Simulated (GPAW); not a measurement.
# STM contrast on Cr2NCl2 MXene monolayer

Aim: Tersoff-Hamann images of Cr2NCl2 MXene monolayer at several biases.

Main program and level: GPAW 26.7.0; GPAW, PAW setups; layer in a repeated cell with vacuum, relaxation of atoms and in-plane cell, in the first sound run; inputs show where later runs differ.

### Step 1. Set-up

The cell holds 5 atoms: 2 Cl, 2 Cr and 1 N. Its edges and angles: a = 2.764 Å, b = 2.764 Å, c = 21.413 Å, α = 90.0°, β = 90.0°, γ = 120.0°. Vacuum lies along c.

### Step 2. Relaxation

Forces are removed first; all later runs use this geometry.

Contents of run.py:

```python
import json
import numpy as np
from ase import Atoms
from ase.filters import FrechetCellFilter
from ase.optimize import BFGS
from gpaw import GPAW, PW

slab = Atoms(
    ['Cl', 'Cr', 'N', 'Cr', 'Cl'],
    positions=[
        [-0.00000, 1.59607, 8.00000],
        [1.38224, 0.79804, 9.61555],
        [0.00000, 0.00000, 10.70634],
        [-0.00000, 1.59607, 11.79713],
        [1.38224, 0.79804, 13.41268]],
    cell=[[2.76448, 0.0, 0.0], [-1.38224, 2.39411, 0.0], [0.0, 0.0, 21.4127]],
    pbc=[True, True, True],
    magmoms=[0.0, 2.0, 0.0, 2.0, 0.0])

slab.calc = GPAW(mode=PW(600), xc='PBE', kpts={'size': (12, 12, 1), 'gamma': True},
                 occupations={'name': 'fermi-dirac', 'width': 0.05}, nbands='160%',
                 convergence={'density': 1e-05}, maxiter=200,
                 symmetry={'tolerance': 1e-3}, txt='slab.txt')
result = {}
# The in-plane cell is free; stress needs a cell that repeats along all three vectors
path = []
opt = BFGS(FrechetCellFilter(slab, mask=[1, 1, 0, 0, 0, 1]), maxstep=0.2)
opt.attach(lambda: path.append((slab.get_potential_energy(), slab.positions.tolist(), slab.get_forces().tolist())))
result['relaxed'] = bool(opt.run(fmax=0.02, steps=45))
result['path'] = path
result['cell'] = slab.cell.tolist()
print('in-plane lattice', slab.cell.cellpar().round(4)[[0, 1, 5]])
energy = slab.get_potential_energy()
fermi = slab.calc.get_fermi_level()
v = slab.calc.get_electrostatic_potential().mean((0, 1)) - fermi
n = slab.calc.get_pseudo_density().mean((0, 1))
L = slab.cell[2, 2]
z = np.arange(len(v)) * L / len(v)
low, high = slab.positions[:, 2].min(), slab.positions[:, 2].max()
below, above = np.interp([low - 5.8, high + 5.8], z, v)
slopes = [np.interp(x, z, np.gradient(v, z)) for x in (low - 5.8, high + 5.8)]
eps = np.array([[slab.calc.get_eigenvalues(k, s) for k in range(len(slab.calc.get_ibz_k_points()))]
                for s in range(slab.calc.get_number_of_spins())]) - fermi
top, bottom = eps[eps < 0].max(), eps[eps > 0].min()
dipole = slab.get_dipole_moment()[2]
print(f'energy {energy:.4f} eV, Fermi level {fermi:.4f} eV, dipole {dipole:.5f} e A')
print(f'potential 5.8 A off the faces, from the Fermi level: lower {below:.4f} eV, upper {above:.4f} eV')
print(f'slope of the potential there: lower {slopes[0]:.5f}, upper {slopes[1]:.5f} eV/A')
print(f'nearest levels on the mesh: {top:.4f} and {bottom:.4f} eV')
print('magnetic moment', round(slab.get_magnetic_moment(), 3))
result.update(energy=energy, fermi=fermi, dipole=dipole, below=below, above=above, slopes=slopes, edges=[top, bottom],
              z=z.tolist(), v=v.tolist(), n=n.tolist(), positions=slab.positions.tolist(),
              forces=slab.get_forces(apply_constraint=False).tolist(), moments=slab.get_magnetic_moments().tolist())
json.dump(result, open('result.json', 'w'))
```

Launch:

```console
OMP_NUM_THREADS=1 OPENBLAS_NUM_THREADS=1 python run.py
```

What it wrote:

```text
Step          Energy          fmax
BFGS:    0      -30.816902        4.120687
BFGS:    1      -31.402776        3.549355
BFGS:    2      -32.727781        2.024428
BFGS:    3      -33.315904        0.747993
BFGS:    4      -33.395241        0.825310
BFGS:    5      -33.470433        0.778601
BFGS:    6      -33.534699        0.585581
BFGS:    7      -33.585144        0.513294
BFGS:    8      -33.612617        0.618963
BFGS:    9      -33.627200        0.506306
BFGS:   10      -33.635945        0.263110
BFGS:   11      -33.641086        0.043652
BFGS:   12      -33.643500        0.011567
in-plane lattice [  3.1489   3.1489 120.    ]
energy -33.6334 eV, Fermi level 0.0570 eV, dipole -0.00004 e A
potential 5.8 A off the faces, from the Fermi level: lower 4.8293 eV, upper 4.8305 eV
slope of the potential there: lower -0.00041, upper -0.00017 eV/A
nearest levels on the mesh: -0.0118 and 0.0279 eV
magnetic moment 5.696
```

The job ended after 14 min (1 thread of AMD EPYC 9B45 (Zen 5), shared host; peak memory 0.89 GiB).

Numbers from this step:

```
dipole along the normal                    : -3.78e-5 e·Å
levels nearest the Fermi level on the mesh : -0.01179, 0.02786 eV from the Fermi level
site moments                               : 0.02819, 2.619, -0.05841, 2.619, 0.02819 μB
sum of the site moments                    : 5.237 μB
```

The electrostatic potential energy of an electron (without an applied field's), less the Fermi level, planar mean oscillates, so the rows of the table below give means over windows of 1.54 Å about each position, cut where the curve ends. Its maxima inside the range that stand out by 2 % of the span (Å: eV): 8.7: -3.83, 10.3: -7.49, 11.1: -7.49, 12.7: -3.83. Its minima: 8.1: -19.5, 9.6: -15.2, 10.7: -13.2, 11.8: -15.2, 13.4: -19.5.

The electrostatic potential energy of an electron (without an applied field's), less the Fermi level, planar mean by z; means over each step:

```csv
z (Å),"electrostatic potential energy of an electron (without an applied field's), less the Fermi level, planar mean (eV)"
0.77,4.83
2.31,4.83
3.85,4.83
5.39,4.81
6.93,1.50
8.47,-10.3
10.01,-11.5
11.55,-11.0
13.09,-10.3
14.63,2.75
16.17,4.82
17.71,4.83
19.25,4.83
20.79,4.83
```

The pseudo valence density, planar mean oscillates, so the rows of the table below give means over windows of 1.28 Å about each position, cut where the curve ends. Its maxima inside the range that stand out by 2 % of the span (Å: e/Å³): 8.2: 0.577, 9.6: 0.571, 10.8: 0.708, 11.8: 0.571, 13.2: 0.577. Its minima: 9.1: 0.338, 10.1: 0.511, 11.3: 0.511, 12.3: 0.338.

Pseudo valence density, planar mean against z; means over each step:

```csv
z (Å),"pseudo valence density, planar mean (e/Å³)"
4.48,4.6e-5
5.76,0.00329
7.04,0.189
8.32,0.495
9.60,0.484
10.88,0.623
12.16,0.446
13.44,0.504
14.72,0.0765
16.00,0.00101
17.28,1.5e-5
```

Site moment by atom:

```csv
atom,site moment (μB)
Cl1,0.03
Cr2,2.62
N3,-0.06
Cr4,2.62
Cl5,0.03
```

The relaxation lowered the energy of the cell by 2.84 eV (energies extrapolated to zero smearing; the optimiser's log prints free energies). The largest force left on a free atom is 0.0052 eV/Å.

### Step 3. The slab's potential

The work function is the vacuum plateau of the electrostatic potential less the Fermi level; a dipole layer lets the two faces have plateaus of their own.

This step: GPAW, PAW setups; slab in vacuum (GPAW 26.7.0).

Contents of run.py:

```python
import json
import numpy as np
from ase import Atoms
from ase.dft.stm import STM
from gpaw import GPAW, PW

slab = Atoms(
    ['Cl', 'Cr', 'N', 'Cr', 'Cl'],
    positions=[
        [0.00000, 1.81800, 8.00000],
        [1.57443, 0.90900, 9.61679],
        [-0.00000, 0.00000, 10.70097],
        [0.00000, 1.81800, 11.78516],
        [1.57443, 0.90900, 13.40194]],
    cell=[[3.14887, -0.0, 0.0], [-1.57443, 2.727, 0.0], [0.0, 0.0, 21.4019]],
    pbc=[True, True, False],
    magmoms=[0.0, 2.0, 0.0, 2.0, 0.0])

slab.calc = GPAW(mode=PW(500), xc='PBE', kpts={'size': (12, 12, 1), 'gamma': True},
                 occupations={'name': 'fermi-dirac', 'width': 0.05}, nbands='160%',
                 convergence={'density': 1e-05}, maxiter=200,
                 poissonsolver={'dipolelayer': 'xy'},
                 symmetry={'tolerance': 1e-3}, txt='slab.txt')
result = {}
energy = slab.get_potential_energy()
fermi = slab.calc.get_fermi_level()
v = slab.calc.get_electrostatic_potential().mean((0, 1)) - fermi
n = slab.calc.get_pseudo_density().mean((0, 1))
L = slab.cell[2, 2]
z = np.arange(len(v)) * L / len(v)
low, high = slab.positions[:, 2].min(), slab.positions[:, 2].max()
below, above = np.interp([low - 5.8, high + 5.8], z, v)
slopes = [np.interp(x, z, np.gradient(v, z)) for x in (low - 5.8, high + 5.8)]
eps = np.array([[slab.calc.get_eigenvalues(k, s) for k in range(len(slab.calc.get_ibz_k_points()))]
                for s in range(slab.calc.get_number_of_spins())]) - fermi
top, bottom = eps[eps < 0].max(), eps[eps > 0].min()
dipole = slab.get_dipole_moment()[2]
print(f'energy {energy:.4f} eV, Fermi level {fermi:.4f} eV, dipole {dipole:.5f} e A')
print(f'potential 5.8 A off the faces, from the Fermi level: lower {below:.4f} eV, upper {above:.4f} eV')
print(f'slope of the potential there: lower {slopes[0]:.5f}, upper {slopes[1]:.5f} eV/A')
print(f'nearest levels on the mesh: {top:.4f} and {bottom:.4f} eV')
print('magnetic moment', round(slab.get_magnetic_moment(), 3))
result.update(energy=energy, fermi=fermi, dipole=dipole, below=below, above=above, slopes=slopes, edges=[top, bottom],
              z=z.tolist(), v=v.tolist(), n=n.tolist(), positions=slab.positions.tolist(),
              forces=slab.get_forces(apply_constraint=False).tolist(), moments=slab.get_magnetic_moments().tolist())

# Images need the states of the whole zone, up to time reversal
slab.calc = slab.calc.fixed_density(symmetry={'point_group': False}, txt='states.txt', nbands='220%',
                                    convergence={'bands': 'CBM+0.8'})
stm = STM(slab)
result['stm'] = []
for bias in [-0.5, 0.5]:
    height = high + 3.5
    current = stm.get_averaged_current(bias, height)
    x, y, h = stm.scan(bias, current)
    i, f = divmod(height / L * stm.ldos.shape[2], 1)
    I = abs((1 - f) * stm.ldos[:, :, int(i)] + f * stm.ldos[:, :, int(i) + 1])
    print(f'bias {bias} V: mean current at 3.5 A {current:.4e}, corrugation {np.ptp(h):.4f} A')
    result['stm'].append(dict(bias=bias, current=current, h=(h - high).tolist(), I=I.tolist()))
json.dump(result, open('result.json', 'w'))
```

What it wrote:

```text
energy -33.1847 eV, Fermi level 0.0583 eV, dipole 0.00096 e A
potential 5.8 A off the faces, from the Fermi level: lower 4.8412 eV, upper 4.8276 eV
slope of the potential there: lower 0.00010, upper -0.00010 eV/A
nearest levels on the mesh: -0.0149 and 0.0255 eV
magnetic moment 5.689
bias -0.5 V: mean current at 3.5 A 4.5502e-06, corrugation 0.0738 A
bias 0.5 V: mean current at 3.5 A 2.2671e-06, corrugation 0.1506 A
```

It took 4.5 min on 1 thread; peak memory 0.9 GiB.

Numbers from this step:

```
dipole along the normal                    : 9.55e-4 e·Å
levels nearest the Fermi level on the mesh : -0.01488, 0.02549 eV from the Fermi level
upper work function                        : 4.828 eV
lower work function                        : 4.841 eV
site moments                               : 0.02808, 2.616, -0.05871, 2.616, 0.02808 μB
corrugation -0.5                           : 0.07382 Å
corrugation 0.5                            : 0.1506 Å
sum of the site moments                    : 5.230 μB
```

The electrostatic potential energy of an electron (without an applied field's), less the Fermi level, planar mean oscillates, so the rows of the table below give means over windows of 1.43 Å about each position, cut where the curve ends. Its maxima inside the range that stand out by 2 % of the span (Å: eV): 8.8: -3.78, 10.2: -7.57, 11.2: -7.57, 12.6: -3.79. Its minima: 8.0: -19.6, 9.6: -15.2, 10.7: -13.2, 11.8: -15.2, 13.4: -19.6.

Electrostatic potential energy of an electron (without an applied field's), less the Fermi level, planar mean against z; means over each step:

z (Å), electrostatic potential energy of an electron (without an applied field's), less the Fermi level, planar mean (eV) and a bar from the least value:
```
     0.71        4.8 ##############################
     2.15        4.8 ##############################
     3.58        4.8 ##############################
     5.01        4.8 ##############################
     6.44        4.3 #############################
     7.87       -9.8 
     9.30       -9.6 
    10.73       -9.6 
    12.16       -9.5 #
    13.59       -9.5 #
    15.02        4.3 #############################
    16.45        4.8 ##############################
    17.88        4.8 ##############################
    19.31        4.8 ##############################
    20.74        4.8 ##############################
```

Table of pseudo valence density, planar mean by z:

z (Å), pseudo valence density, planar mean (e/Å³) and a bar from the least value:
```
     0.00      0.000 
     0.57      0.000 
     1.15      0.000 
     1.72      0.000 
     2.29      0.000 
     2.87      0.000 
     3.44      0.000 
     4.01      0.000 
     4.59      0.000 
     5.16      0.000 
     5.73      0.001 
     6.31      0.010 
     6.88      0.074 ###
     7.45      0.398 #################
     8.03      0.522 #######################
     8.60      0.460 ####################
     9.17      0.360 ################
     9.75      0.566 #########################
    10.32      0.609 ##########################
    10.89      0.691 ##############################
    11.47      0.511 ######################
    12.04      0.458 ####################
    12.61      0.370 ################
    13.19      0.578 #########################
    13.76      0.520 #######################
    14.33      0.140 ######
    14.90      0.019 #
    15.48      0.003 
    16.05      0.000 
    16.62      0.000 
    17.20      0.000 
    17.77      0.000 
    18.34      0.000 
    18.92      0.000 
    19.49      0.000 
    20.06      0.000 
    20.64      0.000 
    21.21      0.000
```

Tip height over the top atom over a1 and a2. Sample bias -0.5 V, constant current at the mean current 3.5 Å over the top atom.

Ten even steps from '0' (3.447 Å) to '9' (3.521 Å):
```
889876655556678988
899755444445579988
887533222233578888
875321111123578888
865310000135688888
764210001246789998
754210012457899998
654210124567899987
654211245678899887
654323456789999987
765335677899999987
765556788899999888
877778898999999898
889888999999999998
899888998899889988
888888998888899888
888888887777888888
888888776667788888
```
Columns: a1 from 0 to 0.944; rows upwards: a2 from 0 to 0.944.

Local density of states summed over the bias window over a1 and a2. Sample bias -0.5 V, constant height 3.5 Å over the top atom.

Ten even steps from '_' (4.10 × 1e-6 arbitrary) to '@' (4.80 × 1e-6 arbitrary):
```
%%%%%%%%##**++========++**##%%%%%%%%
%%%%%%##++==----------==++##%%%%%%##
%%%%##==--::........::--==##%%%%####
####++--....______....--++####%%%%%%
##**==::..________..::==**##%%%%%%%%
##++--..__________..--++##%%%%%%%%%%
**==--..________..--==**##%%%%%%%%##
++==--..______..--==++**%%%%%%%%%%**
++==--........--==++**##%%%%%%%%##**
++==--::..::--==++**%%@@@@@@@@@@%%**
**++==----==++****##@@@@@@@@@@@@##**
##**++==++**####%%%%@@@@@@@@@@%%%%##
############%%%%%%%%@@@@@@@@%%%%%%%%
##%%%%%%##%%%%%%%%%%@@@@@@%%%%%%%%%%
%%%%%%%%%%%%%%%%%%%%@@@@%%%%%%%%%%%%
%%%%%%##%%%%%%%%%%##%%##%%%%%%%%%%##
%%%%####%%%%%%##********##%%%%%%####
%%%%%%%%######**++++++**######%%%%%%
```
Columns: a1 from 0 to 0.944; rows upwards: a2 from 0 to 0.944.

Tip height over the top atom over a1 and a2. Sample bias 0.5 V, constant current at the mean current 3.5 Å over the top atom.

Values in Å, 12 rows by 16 columns, each cell a mean:
```
3.50 3.49 3.48 3.47 3.47 3.47 3.47 3.47 3.47 3.47 3.47 3.47 3.47 3.49 3.49 3.50
3.49 3.48 3.46 3.46 3.46 3.46 3.45 3.45 3.46 3.46 3.46 3.46 3.47 3.49 3.49 3.49
3.48 3.47 3.46 3.46 3.45 3.44 3.43 3.44 3.45 3.46 3.46 3.47 3.48 3.50 3.50 3.50
3.49 3.47 3.46 3.45 3.43 3.42 3.42 3.43 3.45 3.47 3.48 3.49 3.51 3.52 3.52 3.50
3.50 3.47 3.45 3.44 3.43 3.42 3.43 3.45 3.47 3.49 3.51 3.53 3.54 3.55 3.54 3.52
3.50 3.47 3.46 3.44 3.44 3.44 3.45 3.47 3.49 3.52 3.54 3.55 3.56 3.56 3.55 3.52
3.49 3.47 3.46 3.46 3.46 3.46 3.48 3.50 3.53 3.55 3.56 3.56 3.56 3.56 3.55 3.52
3.49 3.47 3.45 3.45 3.46 3.48 3.50 3.53 3.55 3.56 3.57 3.57 3.56 3.56 3.54 3.52
3.48 3.47 3.46 3.46 3.48 3.50 3.53 3.55 3.56 3.56 3.56 3.56 3.56 3.55 3.53 3.50
3.48 3.48 3.48 3.48 3.49 3.51 3.53 3.55 3.56 3.56 3.56 3.56 3.55 3.53 3.51 3.49
3.49 3.49 3.49 3.49 3.50 3.51 3.52 3.53 3.54 3.54 3.53 3.53 3.51 3.50 3.50 3.49
3.50 3.50 3.49 3.49 3.49 3.49 3.50 3.50 3.50 3.50 3.50 3.49 3.49 3.49 3.49 3.49
```
Columns: a1 from 0 to 0.944; rows upwards: a2 from 0 to 0.944.

Local density of states summed over the bias window over a1 and a2. Sample bias 0.5 V, constant height 3.5 Å over the top atom.

Values in units of 1e-6 arbitrary, 12 rows by 16 columns, each cell a mean:
```
2.3 2.2 2.2 2.1 2.1 2.1 2.1 2.1 2.1 2.1 2.1 2.1 2.1 2.2 2.2 2.3
2.2 2.2 2.1 2.1 2.1 2.0 2.0 2.0 2.0 2.1 2.1 2.1 2.1 2.2 2.2 2.2
2.2 2.1 2.1 2.1 2.0 1.9 1.9 1.9 2.0 2.1 2.1 2.1 2.2 2.3 2.3 2.3
2.2 2.1 2.1 2.0 1.9 1.9 1.9 1.9 2.0 2.1 2.2 2.2 2.3 2.4 2.4 2.3
2.2 2.1 2.0 2.0 1.9 1.9 1.9 2.0 2.1 2.2 2.3 2.5 2.6 2.6 2.5 2.4
2.2 2.1 2.0 2.0 2.0 2.0 2.0 2.1 2.2 2.4 2.5 2.7 2.7 2.7 2.6 2.4
2.2 2.1 2.1 2.0 2.1 2.1 2.2 2.3 2.4 2.6 2.7 2.8 2.8 2.7 2.6 2.4
2.2 2.1 2.0 2.0 2.1 2.2 2.3 2.4 2.6 2.7 2.8 2.8 2.8 2.7 2.5 2.4
2.2 2.1 2.1 2.1 2.2 2.3 2.4 2.6 2.7 2.8 2.8 2.8 2.7 2.6 2.5 2.3
2.2 2.2 2.2 2.2 2.2 2.3 2.5 2.6 2.7 2.7 2.7 2.7 2.6 2.5 2.3 2.2
2.2 2.2 2.2 2.2 2.3 2.3 2.4 2.5 2.5 2.5 2.5 2.4 2.4 2.3 2.2 2.2
2.3 2.2 2.2 2.2 2.2 2.2 2.3 2.3 2.3 2.3 2.3 2.2 2.2 2.2 2.2 2.2
```
Columns: a1 from 0 to 0.944; rows upwards: a2 from 0 to 0.944.

The potential is flat to 1.0e-4 eV/Å where it is read, so the vacuum is wide enough.

### Step 4. Summary of results

| Property | Result |
| --- | --- |
| work function, upper and lower face | 4.828 and 4.841 eV |
| dipole along the normal | 9.6e-4 e Å, near the numerical noise |
| corrugation at -0.5 V | 0.0738 Å |
| corrugation at 0.5 V | 0.151 Å |

What this shows: The corrugation at constant current is largest at 0.5 V, where the tip height varies by 0.15 Å over the cell. Negative sample bias images filled states, positive bias empty ones. The images are of Tersoff-Hamann type: an s-wave tip, no tip-sample forces, heights closer than in a microscope. The starting lattice was a guess from atomic radii; the relaxation moved it by 14 %. The small printed dipole stands for a step of -20 meV from the lower to the upper face, and the probes find -14 meV; values this small are near the numerical noise of both. One magnetic start was tried; another order may lie lower. The layer's cell and atoms come from the relaxation; spin-orbit coupling and temperature are left out.

[Logs are printed without paths, hosts, clocks, repeated set-up lines and the standing remarks that a program may print on its own settings, such as how far it seeks lower states.]

[Hosts, paths, dates, database ids (printed as entryN), source tags and the programs' standing remarks are cut or masked in the printed files.]
